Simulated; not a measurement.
# λ, α²F and ρ(T) of SrInNi in the AlB2 type, part 4 of 4

How good a conductor is SrInNi in the AlB2 type when only phonons scatter, and how much computing does the answer need?

DFT PBE, scalar-relativistic, plane waves, PAW; PAW set soft_1.

So far, coupling constant λ: step 6 (coupling and resistivity: q 2×2×2, k 4×4×4, scattering 8×8×8) 0.473; step 7 (k-mesh 6×6×6, q mesh 3×3×2, other occupations) 0.518. Also log mean phonon energy ħω_log (meV): step 6 7.87; step 7 6.87. The relaxed cell has a = 4.481, c = 4.567 Å (conventional setting).

The structure was built from a prototype and need not be the compound's stable phase.

In doubt: the program doubts the meshes or the phonons of the coupling sums (steps 7, 8), which bears on λ, Tc and transport values.

## Step 8: Resistivity: scattering mesh 12×12×12 (continued)

Solved on the 3×3×2 mesh alone; all other wavevectors are interpolated. Phonon branches along the path, in cm⁻¹:

| point | branch 1 | branch 2 | branch 3 | branch 4 | branch 5 | branch 6 | branch 7 | branch 8 | branch 9 |
| --- | --- | --- | --- | --- | --- | --- | --- | --- | --- |
| Γ | 0 | 0 | 0 | 78 | 97 | 97 | 123 | 186 | 186 |
| halfway | 15 | 36 | 69 | 73 | 98 | 105 | 114 | 178 | 184 |
| M | 38 | 57 | 72 | 94 | 100 | 103 | 120 | 170 | 182 |
| halfway | 49 | 56 | 77 | 86 | 94 | 101 | 132 | 164 | 188 |
| K | 55 | 61 | 78 | 83 | 91 | 98 | 141 | 159 | 192 |
| halfway | 26 | 42 | 71 | 72 | 100 | 109 | 112 | 174 | 186 |
| Γ | 0 | 0 | 0 | 78 | 97 | 97 | 123 | 186 | 186 |
| halfway | 35 | 35 | 50 | 81 | 90 | 90 | 117 | 186 | 186 |
| A | 56 | 56 | 74 | 78 | 78 | 87 | 105 | 187 | 187 |
| halfway | 52 | 59 | 69 | 73 | 86 | 107 | 113 | 179 | 185 |
| L | 39 | 57 | 66 | 73 | 89 | 117 | 132 | 168 | 184 |
| halfway | 36 | 43 | 50 | 90 | 96 | 116 | 130 | 164 | 187 |
| H | 30 | 34 | 43 | 91 | 111 | 116 | 125 | 162 | 190 |
| halfway | 48 | 52 | 69 | 79 | 87 | 110 | 115 | 176 | 186 |
| A | 56 | 56 | 74 | 78 | 78 | 87 | 105 | 187 | 187 |
| jump to L | 39 | 57 | 66 | 73 | 89 | 117 | 132 | 168 | 184 |
| halfway | 52 | 52 | 57 | 87 | 96 | 108 | 128 | 169 | 183 |
| M | 38 | 57 | 72 | 94 | 100 | 103 | 120 | 170 | 182 |
| jump to H | 30 | 34 | 43 | 91 | 111 | 116 | 125 | 162 | 190 |
| halfway | 46 | 49 | 56 | 84 | 106 | 108 | 134 | 161 | 191 |
| K | 55 | 61 | 78 | 83 | 91 | 98 | 141 | 159 | 192 |

The phonon branches as a text plot (rows in cm⁻¹):

```
    188 |****    **********************  ************      ******
    180 |  ******       **          *****        **  ******
    171 |    ****      *               ***     **    ******
    163 |        ******                   *****            ******
    155 |
    147 |
    138 |         ***                                         ***
    130 |        *   **                ***** **      ****   **
    122 |**    **        ******             *  **        ***
    114 |  ****        **      **    *************   ***   ***
    105 |  *******   ****        *****       **  ****   * *  ***
     97 |*********************     *       *   *  **   ****     *
     89 |     ** * **         ** **  *************  *** *  ***
     81 |**  *    *****    **********             ***  *      ***
     73 |  *******    *****      ** ******       *  ***   *    *
     64 |          *    *       *  ** ****      * ** **  *    * *
     56 |  *  *********        * *****  ***    * **********    **
     48 |        *    ** *      *    **   ** ** *      ***  ***
     40 |   ** **      *      **       ****** ***    **   ****
     31 | **  *         * *   *             **             **
     23 |    *           *   *
     15 |** *           * ** *
      7 |* *             * **
     -2 |**               **
         Γ     M    K       Γ     A      L   H      A|L   M|H   K
```

The program warns of modes at or below zero frequency in the interpolation and leaves them out of its thermodynamic sums. By its own test the run is not converged in the mesh. λ = 0.509 and 30.2 μΩ cm at 300 K, against 0.518 and 28.4 in the run with q 3×3×2, k 6×6×6, scattering 8×8×8 (-1.7 % and +6.1 %). The run's own test puts 13 % between its two finest meshes on the component of the resistivity at 300 K that moves most, more than that change.

## Step 9: The ladder

Times are for 4 threads of AMD EPYC 7571, shared host. The runs compared:

| no. | run | resistivity at 300 K (μΩ cm, mean of the axes) | coupling constant λ | log mean phonon energy ħω_log (meV) | time | memory (GiB) |
| --- | --- | --- | --- | --- | --- | --- |
| 1 | q 2×2×2, k 4×4×4, scattering 8×8×8 | 26.03 | 0.4727 | 7.872 | 2.4 min | 0.92 |
| 2 | q 3×3×2, k 6×6×6, scattering 8×8×8 | 28.45 | 0.5183 | 6.869 | 9.4 min | 1.6 |
| 3 | q 3×3×2, k 6×6×6, scattering 12×12×12 | 30.18 | 0.5095 | 6.189 | 20 min | 4.7 |

The runs together, line α²F. The Eliashberg function α²F, α²F by phonon energy; read off at these points:

| phonon energy (meV) | q 2×2×2, k 4×4×4, scattering 8×8×8 | q 3×3×2, k 6×6×6, scattering 8×8×8 | q 3×3×2, k 6×6×6, scattering 12×12×12 |
| --- | --- | --- | --- |
| 1.0 | 1.0e-4 | 0.00538 | 0.0147 |
| 2.0 | 0.00226 | 0.0187 | 0.0238 |
| 3.0 | 0.0119 | 0.0293 | 0.0295 |
| 4.0 | 0.0397 | 0.0484 | 0.0526 |
| 4.8 | 0.183 | 0.161 | 0.147 |
| 5.0 | 0.184 | 0.184 | 0.160 |
| 6.0 | 0.135 | 0.153 | 0.144 |
| 6.7 | 0.469 | 0.273 | 0.224 |
| 7.0 | 0.196 | 0.351 | 0.333 |
| 7.2 | 0.165 | 0.372 | 0.391 |
| 8.0 | 0.354 | 0.269 | 0.237 |
| 9.0 | 0.0597 | 0.0679 | 0.0781 |
| 10.0 | 0.170 | 0.100 | 0.0758 |
| 11.0 | 0.0552 | 0.0714 | 0.0644 |
| 12.0 | 0.0763 | 0.0800 | 0.0835 |
| 13.0 | 0.105 | 0.111 | 0.103 |
| 14.0 | 0.0721 | 0.111 | 0.118 |
| 14.7 | 0.193 | 0.0611 | 0.0570 |
| 15.0 | 0.119 | 0.0500 | 0.0490 |
| 16.0 | 0.0214 | 0.0878 | 0.0661 |
| 17.0 | 0 | 0.00555 | 0.00650 |
| 18.0 | 0 | 0 | 0 |
| 19.0 | 0 | 0 | 7.1e-5 |
| 20.0 | 0.0480 | 0.0317 | 0.0349 |
| 21.0 | 0.0794 | 0.0873 | 0.0878 |
| 22.0 | 0.0722 | 0.0970 | 0.0902 |
| 22.6 | 0.108 | 0.291 | 0.419 |
| 22.8 | 0.331 | 0.373 | 0.278 |
| 23.0 | 0.388 | 0.164 | 0.141 |

## Step 10: Results

- run: PBE, q 3×3×2, k 6×6×6, scattering 12×12×12 (scattering mesh 12×12×12)
- coupling constant λ: 0.509
- log mean phonon energy ħω_log: 6.19 meV
- states at the Fermi level: 1.19 states/eV/spin/cell
- resistivity at 300 K: 22.9, 22.9, 44.7 μΩ cm (xx, yy, zz)
- Drude plasma energy: 5.15, 5.15, 3.79 eV (xx, yy, zz)
- resistivity times mean free path: 11.5, 11.5, 16.8 × 10⁻¹⁶ Ω m² (xx, yy, zz)
- change between its two finest scattering meshes: λ 6 %, resistivity at 300 K 13 %
- time of that run: 20 min

What this shows: On the last rung that gave a resistivity at the base settings (q 3×3×2, k 6×6×6, scattering 12×12×12), SrInNi in the AlB2 type has λ = 0.51 and a phonon-limited resistivity of 30.2 μΩ cm at 300 K. Across the runs of step 9 the resistivity at 300 K runs from 26.0 μΩ cm, mean of the axes (q 2×2×2, k 4×4×4, scattering 8×8×8) to 30.2 μΩ cm, mean of the axes (q 3×3×2, k 6×6×6, scattering 12×12×12), while the wall time spans a factor of 8.2. The coupling is moderate (λ = 0.51), so phonons raise the electrons' mass at the Fermi surface by about 51 %. At 800 K the mean free path from ρℓ/ρ falls to about 1.4 nm in the direction where it is shortest, a few atomic spacings, where real metals begin to saturate below the Boltzmann values. Values of ρ(T) under 50 K rest on the softest modes, mostly interpolated ones, and are the least sure of the table. The high-temperature form ρ = 2π k_B T λ_tr/(ħ ε₀ ω_p²) gives 23.1 μΩ cm along x at 300 K, against 22.9 from the Boltzmann equation. Conduction is anisotropic: the resistivity differs by a factor of 2.0 between the axes. By their share in the modes' patterns, Ni atoms take 38 % of λ. The three lowest branches give 72 % of λ. By the run's own test, which takes the component that moves most, the resistivity at 300 K moves by 13 % between its two finest scattering meshes, so it is not converged. In the run quoted no mode is imaginary at the wavevectors of the 3×3×2 mesh; wavevectors off that mesh are interpolated. In the plain interpolation 0.070 % of the modes are imaginary. Only scattering by harmonic phonons counts; impurities, grain boundaries and thermal expansion are left out. The phonon runs are not spin-polarised. The structure was built by hand as an ordered model, and its stability against other phases was not tested.

[Logs are printed without paths, hosts, clocks, repeated set-up lines and the standing remarks that a program may print on its own settings, such as how far it seeks lower states.]

[Hosts, paths, dates, database ids (printed as entryN), source tags and the programs' standing remarks are cut or masked in the printed files.]
